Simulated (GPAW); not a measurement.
# Molecules between Pt chains, relaxed: the backbone

Which features of a molecule set its conductance between two Pt chains?

How it was computed: GPAW 26.7.0 in a basis of numerical atomic orbitals with PAW setups; lead and junction are solved self-consistently in repeated cells 9 Å or more across, their Hamiltonian and overlap matrices go into Green's functions with semi-infinite leads (ASE), and T is the Landauer transmission at zero bias, at the junction cell's Fermi level, for one spin or as the mean of both where a run is spin-polarised. Basis dzp, PBE. The molecule and the nearest metal atoms were first relaxed with plane waves (unnamed code, PBE, force components under 0.03 eV/Å).

What came out:

```tsv
molecule	junction	T	conductance (G₀)	at (K)	thermopower (μV/K)
benzoquinonedithiol	flat	0.992	0.89	300	9.5
fluorene-2,7-dithiol	not flat	0.844	0.802	300	18.7
methylbenzenedithiol	not flat	0.527	0.562	300	33.9
pyrimidine-2,5-dithiol	not flat	0.511	0.55	300	27.2
naphthalene-2,6-dithiol	not flat	0.5	0.544	300	49.9
ethane-1,2-dithiol	not flat	0.413	0.39	300	−12.6
methoxybenzenedithiol	flat	0.379	0.412	300	47.9
benzene-1,4-dithiol	not flat	0.354	0.392	300	54.3
hydroquinonedithiol	flat	0.305	0.342	300	63.3
furan-2,5-dithiol	flat	0.233	0.266	300	69.3
ethene-1,2-dithiol	flat	0.143	0.155	300	43.6
butadiene-1,4-dithiol	flat	0.106	0.126	300	76.0
hexatriene-1,6-dithiol	flat	0.097	0.123	300	94.9
butane-1,4-dithiol	not flat	0.00579	0.00722	300	−6.3
```

**Answer.** T at the Fermi level spans 0.992 (benzoquinonedithiol) to 0.00579 (butane-1,4-dithiol). The value for ethane-1,2-dithiol is unusually high for a saturated backbone; a level of the anchor near the Fermi level or a short path between the contacts is a likelier cause than the backbone. The geometric mean is 0.329 for the 12 conjugated backbones and 0.0489 for the 2 saturated ones, as expected where a π system brings levels near the Fermi level. Of the 14 junctions with a thermopower over 2 μV/K, 12 have a positive one (T falls with energy at the Fermi level, as on the tail of a filled level) and 2 a negative one (T rises, as on the tail of an empty level).

What the numbers leave out: Semilocal functionals put molecular levels too near the Fermi level, which raises T wherever those levels couple to the lead. An evenly spaced straight chain is an idealisation of an electrode: free chains dimerise or zigzag, and their density of states has sharper edges than a bulk metal's. Once the lead is aligned to the junction's end layer, its own Fermi level lies within 0.03 eV of the zero used here in the dzp runs. The order also hangs on where resonances happen to fall and on how π levels meet the chain's few channels, so it isn't intrinsic to the molecules. No run was spin-polarised, so magnetic states weren't tested. Spin-orbit coupling is left out, which matters for the heavier atoms here. Junctions whose dzp lead is shut at the Fermi level or whose end layer misses the lead by over 0.25 eV were left out, as were kinked alkane chains and, where atoms were relaxed, moves over 2 Å. Flat: chains and heavy atoms share one plane.

Measured cost of this study's runs, whether or not they are used above (GPAW, transmission, PBE, LCAO, k-mesh 1×1×2, basis dzp, transverse mesh 1×1), on shared hosts:

| formula | atoms | hardware | wall time |
| --- | --- | --- | --- |
| HPt8C3SO | 28 | 1 thread of Arm Neoverse V2 | 6.9 min |
| H8Pt16C13S2 | 39 | 1 thread of Arm Neoverse V1 | 11 min |
| H6Pt16C7S2 | 31 | 1 thread of Arm Neoverse N1 | 12 min |
| HPt8C2SN | 26 | 1 thread of Intel Xeon Platinum 8375C at 2.90GHz (Ice Lake) | 8.8 min |
| H3Pt8C5S | 34 | 1 thread of Arm Neoverse V1 | 8.3 min |
| H2Pt8CS | 24 | 1 thread of Arm Neoverse V2 | 4.6 min |
| H6Pt16C7S2O | 32 | 1 thread of Arm Neoverse V1 | 9 min |
| H2Pt8C3S | 28 | 1 thread of Arm Neoverse V2 | 5 min |
| H2Pt8C3SO | 30 | 1 thread of Arm Neoverse V1 | 15 min |
| H2Pt16C4S2O | 25 | 1 thread of Arm Neoverse V2 | 6.7 min |
| HPt8CS | 22 | 1 thread of Arm Neoverse V1 | 5.4 min |
| H2Pt8C2S | 26 | 1 thread of Arm Neoverse V1 | 6.3 min |
| H3Pt8C3S | 30 | 1 thread of Arm Neoverse V1 | 10 min |
| H4Pt8C2S | 30 | 1 thread of Arm Neoverse V2 | 5.9 min |

[Logs are printed without paths, hosts, clocks, repeated set-up lines and the standing remarks that a program may print on its own settings, such as how far it seeks lower states.]
